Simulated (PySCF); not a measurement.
Gas-phase reaction: 5 (CH3)2NH ⇌ 5 CH3NH2 + C + 2 C2H5

Energies from PySCF (xtb for GFN2), thermal terms from the rigid-rotor harmonic-oscillator model, ideal gas at 1 bar. S°(298 K) at PBE0/def2-TZVP differs from the NASA 1993 table for C2H5 (+9 J/mol/K); whether the harmonic model or the table's entry is off was not settled. † marks an energy on the PBE0/def2-TZVP geometry and frequencies; other levels use their own. 6-31G* has spherical d functions here. Open shells (unrestricted): C (multiplicity 3, electronic degeneracy 9), C2H5 (multiplicity 2); the rest are closed-shell singlets. GFN2 has no spin-polarisation term. Spin-orbit splitting is ignored; it lowers the true energy and changes the entropy of C. B3LYP is the form with VWN-RPA correlation. The harmonic model lacks anharmonicity and excited electronic states, which grow with temperature; levels with a mode under 35 cm⁻¹ are left out. Internal rotation in (CH3)2NH, CH3NH2, C2H5 is treated as a harmonic vibration of one conformer, which makes the entropy rough.

```
level               ΔE electronic, kJ  ΔH°(298 K), kJ  ΔS°(298 K), J/K  ΔG°(1200 K), kJ
------------------  -----------------  --------------  ---------------  ---------------
B3LYP/6-31G*                     1018             975              515              346
GFN2-xTB                         1500            1460              516              832
PBE0/def2-TZVP                    991             950              516              320
LDA/def2-TZVP†                   1222            1181              516              551
ωB97X-V/def2-TZVP†               1003             962              516              332
```
ΔH° is lowest at PBE0/def2-TZVP and highest at GFN2-xTB. No reference value is set beside these.
